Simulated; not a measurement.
# Preparing LiBiB2O6 (R-3) as a host crystal, part 3 of 4

Before any defect goes in: LiBiB2O6 (R-3) at rest, and how it screens a charge.

Plane-wave PAW DFT, PBEsol; relaxation of the host's cell and atoms; PAW set soft_1 (the session's first sound run).

So far. Step 3 (Dielectric tensors of the host): The principal values of the electronic dielectric tensor are 3.34, 5.35 and 5.35. The principal values of the static dielectric tensor are 10.09, 12.07 and 12.07.

### Step 6. Defect free supercell relaxed from its symmetric sites

This cell, the one that will hold the defects, is built from the relaxed host. Its coarser k-points can move the atoms a little, so it is relaxed from the symmetric sites, as the reference for the test of stability.

This step: plane-wave PAW DFT, PBEsol; relaxation of the defect-free supercell from its symmetric sites; PAW set soft_1.

pristine.symmetric/input.yaml reads:

```yaml
crystal:
  lattice:
    - [4.8095413101, 2.7767899701, 10.2326497636]
    - [-4.8095413101, 2.7767899701, 10.2326497636]
    - [0.0, -5.5535799401, 10.2326497636]
  atoms:
    - { symbol: Li, position: [0.25, 0.25, 0.25] }
    - { symbol: B, position: [0.1271174968, 0.1271174968, 0.1271174968] }
    - { symbol: B, position: [0.3728825032, 0.3728825032, 0.3728825032] }
    - { symbol: Bi, position: [0.0, 0.0, 0.0] }
    - { symbol: O, position: [0.0173084592, 0.2306405747, 0.3727533562] }
    - { symbol: O, position: [0.2693594253, 0.1272466438, 0.4826915408] }
    - { symbol: O, position: [0.1272466438, 0.4826915408, 0.2693594253] }
    - { symbol: O, position: [0.3727533562, 0.0173084592, 0.2306405747] }
    - { symbol: O, position: [0.2306405747, 0.3727533562, 0.0173084592] }
    - { symbol: O, position: [0.4826915408, 0.2693594253, 0.1272466438] }
    - { symbol: Li, position: [0.25, 0.25, 0.75] }
    - { symbol: B, position: [0.1271174968, 0.1271174968, 0.6271174968] }
    - { symbol: B, position: [0.3728825032, 0.3728825032, 0.8728825032] }
    - { symbol: Bi, position: [0.0, 0.0, 0.5] }
    - { symbol: O, position: [0.0173084592, 0.2306405747, 0.8727533562] }
    - { symbol: O, position: [0.2693594253, 0.1272466438, 0.9826915408] }
    - { symbol: O, position: [0.1272466438, 0.4826915408, 0.7693594253] }
    - { symbol: O, position: [0.3727533562, 0.0173084592, 0.7306405747] }
    - { symbol: O, position: [0.2306405747, 0.3727533562, 0.5173084592] }
    - { symbol: O, position: [0.4826915408, 0.2693594253, 0.6272466437] }
    - { symbol: Li, position: [0.25, 0.75, 0.25] }
    - { symbol: B, position: [0.1271174968, 0.6271174968, 0.1271174968] }
    - { symbol: B, position: [0.3728825032, 0.8728825032, 0.3728825032] }
    - { symbol: Bi, position: [0.0, 0.5, 0.0] }
    - { symbol: O, position: [0.0173084592, 0.7306405747, 0.3727533562] }
    - { symbol: O, position: [0.2693594253, 0.6272466437, 0.4826915408] }
    - { symbol: O, position: [0.1272466438, 0.9826915408, 0.2693594253] }
    - { symbol: O, position: [0.3727533562, 0.5173084592, 0.2306405747] }
    - { symbol: O, position: [0.2306405747, 0.8727533562, 0.0173084592] }
    - { symbol: O, position: [0.4826915408, 0.7693594253, 0.1272466438] }
    - { symbol: Li, position: [0.25, 0.75, 0.75] }
    - { symbol: B, position: [0.1271174968, 0.6271174968, 0.6271174968] }
    - { symbol: B, position: [0.3728825032, 0.8728825032, 0.8728825032] }
    - { symbol: Bi, position: [0.0, 0.5, 0.5] }
    - { symbol: O, position: [0.0173084592, 0.7306405747, 0.8727533562] }
    - { symbol: O, position: [0.2693594253, 0.6272466437, 0.9826915408] }
    - { symbol: O, position: [0.1272466438, 0.9826915408, 0.7693594253] }
    - { symbol: O, position: [0.3727533562, 0.5173084592, 0.7306405747] }
    - { symbol: O, position: [0.2306405747, 0.8727533562, 0.5173084592] }
    - { symbol: O, position: [0.4826915408, 0.7693594253, 0.6272466437] }
    - { symbol: Li, position: [0.75, 0.25, 0.25] }
    - { symbol: B, position: [0.6271174968, 0.1271174968, 0.1271174968] }
    - { symbol: B, position: [0.8728825032, 0.3728825032, 0.3728825032] }
    - { symbol: Bi, position: [0.5, 0.0, 0.0] }
    - { symbol: O, position: [0.5173084592, 0.2306405747, 0.3727533562] }
    - { symbol: O, position: [0.7693594253, 0.1272466438, 0.4826915408] }
    - { symbol: O, position: [0.6272466437, 0.4826915408, 0.2693594253] }
    - { symbol: O, position: [0.8727533562, 0.0173084592, 0.2306405747] }
    - { symbol: O, position: [0.7306405747, 0.3727533562, 0.0173084592] }
    - { symbol: O, position: [0.9826915408, 0.2693594253, 0.1272466438] }
    - { symbol: Li, position: [0.75, 0.25, 0.75] }
    - { symbol: B, position: [0.6271174968, 0.1271174968, 0.6271174968] }
    - { symbol: B, position: [0.8728825032, 0.3728825032, 0.8728825032] }
    - { symbol: Bi, position: [0.5, 0.0, 0.5] }
    - { symbol: O, position: [0.5173084592, 0.2306405747, 0.8727533562] }
    - { symbol: O, position: [0.7693594253, 0.1272466438, 0.9826915408] }
    - { symbol: O, position: [0.6272466437, 0.4826915408, 0.7693594253] }
    - { symbol: O, position: [0.8727533562, 0.0173084592, 0.7306405747] }
    - { symbol: O, position: [0.7306405747, 0.3727533562, 0.5173084592] }
    - { symbol: O, position: [0.9826915408, 0.2693594253, 0.6272466437] }
    - { symbol: Li, position: [0.75, 0.75, 0.25] }
    - { symbol: B, position: [0.6271174968, 0.6271174968, 0.1271174968] }
    - { symbol: B, position: [0.8728825032, 0.8728825032, 0.3728825032] }
    - { symbol: Bi, position: [0.5, 0.5, 0.0] }
    - { symbol: O, position: [0.5173084592, 0.7306405747, 0.3727533562] }
    - { symbol: O, position: [0.7693594253, 0.6272466437, 0.4826915408] }
    - { symbol: O, position: [0.6272466437, 0.9826915408, 0.2693594253] }
    - { symbol: O, position: [0.8727533562, 0.5173084592, 0.2306405747] }
    - { symbol: O, position: [0.7306405747, 0.8727533562, 0.0173084592] }
    - { symbol: O, position: [0.9826915408, 0.7693594253, 0.1272466438] }
    - { symbol: Li, position: [0.75, 0.75, 0.75] }
    - { symbol: B, position: [0.6271174968, 0.6271174968, 0.6271174968] }
    - { symbol: B, position: [0.8728825032, 0.8728825032, 0.8728825032] }
    - { symbol: Bi, position: [0.5, 0.5, 0.5] }
    - { symbol: O, position: [0.5173084592, 0.7306405747, 0.8727533562] }
    - { symbol: O, position: [0.7693594253, 0.6272466437, 0.9826915408] }
    - { symbol: O, position: [0.6272466437, 0.9826915408, 0.7693594253] }
    - { symbol: O, position: [0.8727533562, 0.5173084592, 0.7306405747] }
    - { symbol: O, position: [0.7306405747, 0.8727533562, 0.5173084592] }
    - { symbol: O, position: [0.9826915408, 0.7693594253, 0.6272466437] }
basis:
  ecutwfc: 420
  xc_grid: 2
hamiltonian:
  xc: pbesol
  pseudopotentials: { kind: paw, paw: { folder: soft_1 }, xc_functional: pbe }
kpoints:
  mp_grid: { grid: [1, 1, 1], shift: [0.25, 0.25, 0.25] }
scf:
  occupations: { method: fermi_dirac, width: 0.01 }
  max_iter: 80
output:
  forces: true
relax:
  f_tol: 0.01
  max_steps: 60
  escape_saddle: false
checkpoint:
  write: "../pristine.symmetric.run"
  compress: false
  write_wavefunctions: false
  write_every: 100000
```

Command:

```console
dft run input.yaml --threads 4 --pin off --max-ram 7536MiB --backend cpu --events-out ev --progress --plain --runs-dir out
```

Numbers of over 12 decimals in the logs are rounded to 6 here.

The program printed:

```text
[...]
Crystal: 80 atoms, lattice volume = 819.948 Å³
Basis set: ecut = 420 eV, 15995 PW (Γ), exchange–correlation on 160×160×160 points (8 copies of the dense FFT grid, shifted against one another)
Bands: 320, of which v1, the nominal top of the filled ones, is band 240 counted from 1 (239 counted from 0)
Symmetry: 48 space group operations
[...]
k-points: 1
[...]
SCF iter   1: F=—  HF=-128982.105173 eV  |F-HF|=—  |Δ(HF+E_count)|=         —  Δρ=8.79e-2  dr2=4.99e1  ethr=3.10e-3  ⟨swp⟩=6.0  Hψ=1395  notcnv=0  defer=23
[...]
SCF iter   7: F=-128968.787525 eV  HF=-128968.787524 eV  |F-HF|=1.01e-6  |Δ(HF+E_count)|=   4.07e-5  Δρ=1.41e-5  dr2=1.65e-6  ethr=5.21e-10  ⟨swp⟩=3.0  Hψ=1132  notcnv=0
SCF 1 converged in 7 iterations: F = -128968.787525 eV  dr2 = 1.65e-6
[...]
relax step   1: F+E_penalty+E_count = -128968.78752473 eV  Δ(F+E_penalty+E_count) = +0.000e0 eV  max|allowed force component| = 8.156e-2 eV/Å  Δτ_max = 0.0000 Å  (7 SCF iters, dr2 threshold 2.50e-6 eV, accepted)
[...]
relax step   2: F+E_penalty+E_count = -128968.79811200 eV  Δ(F+E_penalty+E_count) = -1.059e-2 eV  max|allowed force component| = 4.588e-2 eV/Å  Δτ_max = 0.0106 Å  (6 SCF iters, dr2 threshold 4.16e-7 eV, accepted)
relax step   3: F+E_penalty+E_count = -128968.80058284 eV  Δ(F+E_penalty+E_count) = -2.471e-3 eV  max|allowed force component| = 5.325e-2 eV/Å  Δτ_max = 0.0041 Å  (6 SCF iters, dr2 threshold 1.32e-7 eV, accepted)
relax step   4: F+E_penalty+E_count = -128968.80216668 eV  Δ(F+E_penalty+E_count) = -1.584e-3 eV  max|allowed force component| = 9.611e-3 eV/Å  Δτ_max = 0.0053 Å  (6 SCF iters, dr2 threshold 8.97e-7 eV, accepted)
[...]
SCF iter   6: F=-128968.802167 eV  HF=-128968.802167 eV  |F-HF|=1.46e-11  |Δ(HF+E_count)|=  2.91e-11  Δρ=2.49e-9  dr2=4.18e-14  ethr=1.00e-12  ⟨swp⟩=1.0  Hψ=572  notcnv=0
SCF 5 converged in 6 iterations: F = -128968.802167 eV  dr2 = 4.18e-14
relax step   5: F+E_penalty+E_count = -128968.80216668 eV  Δ(F+E_penalty+E_count) = -3.929e-10 eV  max|allowed force component| = 9.614e-3 eV/Å  Δτ_max = 0.0000 Å  (6 SCF iters, accepted)
SCF converged after 6 iterations
Free energy (F): -128968.802167 eV
[...]
Internal energy: -128968.802167 eV  (E = F + TS)
E sigma→0 (E₀):  -128968.802167 eV
Fermi energy:    6.474986 eV
[...]
--- Forces (eV/Å), atoms counted from 1 ---
  atom   1  Li    -0.00000000     0.00000000     0.00000000
  atom   2  B     -0.00000000    -0.00000000    -0.00961385
  atom   3  B      0.00000000     0.00000000     0.00961385
  atom   4  Bi     0.00000000    -0.00000000     0.00000000
  atom   5  O     -0.00358647    -0.00046749     0.00179417
  atom   6  O     -0.00138838    -0.00333972    -0.00179417
  atom   7  O     -0.00219809     0.00287223    -0.00179417
  atom   8  O      0.00219809    -0.00287223     0.00179417
  atom   9  O      0.00138838     0.00333972     0.00179417
  atom  10  O      0.00358647     0.00046749    -0.00179417
  atom  11  Li    -0.00000000    -0.00000000     0.00000000
  atom  12  B     -0.00000000    -0.00000000    -0.00961385
  atom  13  B      0.00000000     0.00000000     0.00961385
  atom  14  Bi    -0.00000000    -0.00000000     0.00000000
  atom  15  O     -0.00358647    -0.00046749     0.00179417
  atom  16  O     -0.00138838    -0.00333972    -0.00179417
  atom  17  O     -0.00219809     0.00287223    -0.00179417
  atom  18  O      0.00219809    -0.00287223     0.00179417
  atom  19  O      0.00138838     0.00333972     0.00179417
  atom  20  O      0.00358647     0.00046749    -0.00179417
  atom  21  Li    -0.00000000     0.00000000    -0.00000000
  atom  22  B     -0.00000000    -0.00000000    -0.00961385
  atom  23  B      0.00000000     0.00000000     0.00961385
  atom  24  Bi     0.00000000     0.00000000     0.00000000
  atom  25  O     -0.00358647    -0.00046749     0.00179417
  atom  26  O     -0.00138838    -0.00333972    -0.00179417
  atom  27  O     -0.00219809     0.00287223    -0.00179417
  atom  28  O      0.00219809    -0.00287223     0.00179417
  atom  29  O      0.00138838     0.00333972     0.00179417
  atom  30  O      0.00358647     0.00046749    -0.00179417
  atom  31  Li     0.00000000    -0.00000000    -0.00000000
  atom  32  B     -0.00000000    -0.00000000    -0.00961385
  atom  33  B      0.00000000     0.00000000     0.00961385
  atom  34  Bi     0.00000000    -0.00000000     0.00000000
  atom  35  O     -0.00358647    -0.00046749     0.00179417
  atom  36  O     -0.00138838    -0.00333972    -0.00179417
  atom  37  O     -0.00219809     0.00287223    -0.00179417
  atom  38  O      0.00219809    -0.00287223     0.00179417
  atom  39  O      0.00138838     0.00333972     0.00179417
  atom  40  O      0.00358647     0.00046749    -0.00179417
[...]
atom  69  O      0.00138838     0.00333972     0.00179417
  atom  70  O      0.00358647     0.00046749    -0.00179417
  atom  71  Li     0.00000000     0.00000000     0.00000000
  atom  72  B     -0.00000000    -0.00000000    -0.00961385
  atom  73  B      0.00000000     0.00000000     0.00961385
  atom  74  Bi    -0.00000000     0.00000000     0.00000000
  atom  75  O     -0.00358647    -0.00046749     0.00179417
  atom  76  O     -0.00138838    -0.00333972    -0.00179417
  atom  77  O     -0.00219809     0.00287223    -0.00179417
  atom  78  O      0.00219809    -0.00287223     0.00179417
  atom  79  O      0.00138838     0.00333972     0.00179417
  atom  80  O      0.00358647     0.00046749    -0.00179417
  max |Σ_I F_I| component: 1.03e-17 eV/Å
--- Relaxed structure (5 steps of the walk, 5 accepted, 0 SCFs on fresh bases) ---
  F+E_penalty+E_count = -128968.80216668 eV   max|allowed force component| = 9.614e-3 eV/Å
  atoms:
    - { symbol: Li, position: [0.250000, 0.250000, 0.250000] }
    - { symbol: B, position: [0.127157, 0.127157, 0.127157] }
    - { symbol: B, position: [0.372843, 0.372843, 0.372843] }
    - { symbol: Bi, position: [6.428670853318911e-18, 6.384994303441303e-18, 6.4025620136669946e-18] }
    - { symbol: O, position: [0.016848, 0.230049, 0.373774] }
    - { symbol: O, position: [0.269951, 0.126226, 0.483152] }
    - { symbol: O, position: [0.126226, 0.483152, 0.269951] }
    - { symbol: O, position: [0.373774, 0.016848, 0.230049] }
    - { symbol: O, position: [0.230049, 0.373774, 0.016848] }
    - { symbol: O, position: [0.483152, 0.269951, 0.126226] }
    - { symbol: Li, position: [0.25, 0.25, 0.75] }
    - { symbol: B, position: [0.127157, 0.127157, 0.627157] }
    - { symbol: B, position: [0.372843, 0.372843, 0.872843] }
    - { symbol: Bi, position: [2.7755575615628914e-17, 2.7755575615628914e-17, 0.5] }
    - { symbol: O, position: [0.016848, 0.230049, 0.873774] }
    - { symbol: O, position: [0.269951, 0.126226, 0.983152] }
    - { symbol: O, position: [0.126226, 0.483152, 0.769951] }
    - { symbol: O, position: [0.373774, 0.016848, 0.730049] }
    - { symbol: O, position: [0.230049, 0.373774, 0.516848] }
    - { symbol: O, position: [0.483152, 0.269951, 0.626226] }
    - { symbol: Li, position: [0.250000, 0.75, 0.250000] }
    - { symbol: B, position: [0.127157, 0.627157, 0.127157] }
    - { symbol: B, position: [0.372843, 0.872843, 0.372843] }
    - { symbol: Bi, position: [-2.7755575615628914e-17, 0.5, 0.0] }
    - { symbol: O, position: [0.016848, 0.730049, 0.373774] }
    - { symbol: O, position: [0.269951, 0.626226, 0.483152] }
    - { symbol: O, position: [0.126226, 0.983152, 0.269951] }
    - { symbol: O, position: [0.373774, 0.516848, 0.230049] }
    - { symbol: O, position: [0.230049, 0.873774, 0.016848] }
    - { symbol: O, position: [0.483152, 0.769951, 0.126226] }
    - { symbol: Li, position: [0.250000, 0.75, 0.75] }
    - { symbol: B, position: [0.127157, 0.627157, 0.627157] }
    - { symbol: B, position: [0.372843, 0.872843, 0.872843] }
    - { symbol: Bi, position: [0.0, 0.5, 0.500000] }
    - { symbol: O, position: [0.016848, 0.730049, 0.873774] }
    - { symbol: O, position: [0.269951, 0.626226, 0.983152] }
    - { symbol: O, position: [0.126226, 0.983152, 0.769951] }
    - { symbol: O, position: [0.373774, 0.516848, 0.730049] }
    - { symbol: O, position: [0.230049, 0.873774, 0.516848] }
    - { symbol: O, position: [0.483152, 0.769951, 0.626226] }
    - { symbol: Li, position: [0.75, 0.250000, 0.250000] }
    - { symbol: B, position: [0.627157, 0.127157, 0.127157] }
    - { symbol: B, position: [0.872843, 0.372843, 0.372843] }
    - { symbol: Bi, position: [0.5, -2.7755575615628914e-17, 0.0] }
    - { symbol: O, position: [0.516848, 0.230049, 0.373774] }
    - { symbol: O, position: [0.769951, 0.126226, 0.483152] }
    - { symbol: O, position: [0.626226, 0.483152, 0.269951] }
    - { symbol: O, position: [0.873774, 0.016848, 0.230049] }
    - { symbol: O, position: [0.730049, 0.373774, 0.016848] }
    - { symbol: O, position: [0.983152, 0.269951, 0.126226] }
    - { symbol: Li, position: [0.75, 0.250000, 0.75] }
    - { symbol: B, position: [0.627157, 0.127157, 0.627157] }
    - { symbol: B, position: [0.872843, 0.372843, 0.872843] }
    - { symbol: Bi, position: [0.5, 0.0, 0.500000] }
    - { symbol: O, position: [0.516848, 0.230049, 0.873774] }
    - { symbol: O, position: [0.769951, 0.126226, 0.983152] }
    - { symbol: O, position: [0.626226, 0.483152, 0.769951] }
    - { symbol: O, position: [0.873774, 0.016848, 0.730049] }
    - { symbol: O, position: [0.730049, 0.373774, 0.516848] }
    - { symbol: O, position: [0.983152, 0.269951, 0.626226] }
    - { symbol: Li, position: [0.75, 0.75, 0.25] }
    - { symbol: B, position: [0.627157, 0.627157, 0.127157] }
    - { symbol: B, position: [0.872843, 0.872843, 0.372843] }
    - { symbol: Bi, position: [0.500000, 0.500000, 0.0] }
    - { symbol: O, position: [0.516848, 0.730049, 0.373774] }
    - { symbol: O, position: [0.769951, 0.626226, 0.483152] }
    - { symbol: O, position: [0.626226, 0.983152, 0.269951] }
    - { symbol: O, position: [0.873774, 0.516848, 0.230049] }
    - { symbol: O, position: [0.730049, 0.873774, 0.016848] }
    - { symbol: O, position: [0.983152, 0.769951, 0.126226] }
    - { symbol: Li, position: [0.75, 0.75, 0.750000] }
    - { symbol: B, position: [0.627157, 0.627157, 0.627157] }
    - { symbol: B, position: [0.872843, 0.872843, 0.872843] }
    - { symbol: Bi, position: [0.500000, 0.500000, 0.500000] }
    - { symbol: O, position: [0.516848, 0.730049, 0.873774] }
    - { symbol: O, position: [0.769951, 0.626226, 0.983152] }
    - { symbol: O, position: [0.626226, 0.983152, 0.769951] }
    - { symbol: O, position: [0.873774, 0.516848, 0.730049] }
    - { symbol: O, position: [0.730049, 0.873774, 0.516848] }
    - { symbol: O, position: [0.983152, 0.769951, 0.626226] }
```

Wall time 31 s (4 threads of Arm Neoverse V1, shared host); peak memory 1.7 GiB.

The steps of the relaxation:

| step | energy less that of the first step (eV) | largest force component (eV/Å) |
| --- | --- | --- |
| 1 | 0.0000 | 0.0816 |
| 2 | -0.0106 | 0.0459 |
| 3 | -0.0131 | 0.0533 |
| 4 | -0.0146 | 0.0096 |
| 5 | -0.0146 | 0.0096 |

Forces are held to the 48 operations that the run works with; a distortion that breaks them can't arise in this run.

[end of part 3 of 4]

[Logs are printed without paths, hosts, clocks, repeated set-up lines and the standing remarks that a program may print on its own settings, such as how far it seeks lower states.]

[Hosts, paths, dates, database ids (printed as entryN), source tags and the programs' standing remarks are cut or masked in the printed files.]

[Runs of the host that timed out are not shown.]

[For some hosts the program warned that the k-mesh of the response run may be too coarse for force constants and the static dielectric constant; such warnings are not always shown.]
